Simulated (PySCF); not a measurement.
Gas-phase reaction: 2 GaH + 4 H + 3 O₂ → 2 Ga(OH)₃

Energies from PySCF, thermal terms from the rigid-rotor harmonic-oscillator model, ideal gas at 1 bar. † marks an energy on the PBE0/def2-TZVP geometry and frequencies; other levels use their own. MP2 freezes the core. 6-31G* has spherical d functions here. Open shells (unrestricted): H (multiplicity 2), O₂ (multiplicity 3); the rest are closed-shell singlets. B3LYP is the form with VWN-RPA correlation. Ga: all electrons, no relativistic terms. GaH, Ga(OH)₃: computed as isolated molecules; such fragments, hydroxides, amides, oligomers or adducts are transient or little studied in the gas. MP2 isn't extrapolated to the basis-set limit.

| level | ΔH°(298 K), kJ |
|---|---|
| B3LYP/6-31G* | ___ |
| BLYP/def2-TZVP† | ___ |
| HF/6-31G* | ___ |
| HF/def2-TZVP† | -2263 |
| MP2/def2-SVP† | -2653 |
| PBE0/def2-TZVP | -2593 |
| ωB97M-V/def2-TZVP† | -2679 |
| ωB97X-V/def2-TZVP† | ___ |

What belongs in the gaps?


- B3LYP/6-31G*, ΔH°(298 K), kJ: -2420
- BLYP/def2-TZVP†, ΔH°(298 K), kJ: -2484
- HF/6-31G*, ΔH°(298 K), kJ: -2117
- ωB97X-V/def2-TZVP†, ΔH°(298 K), kJ: -2651
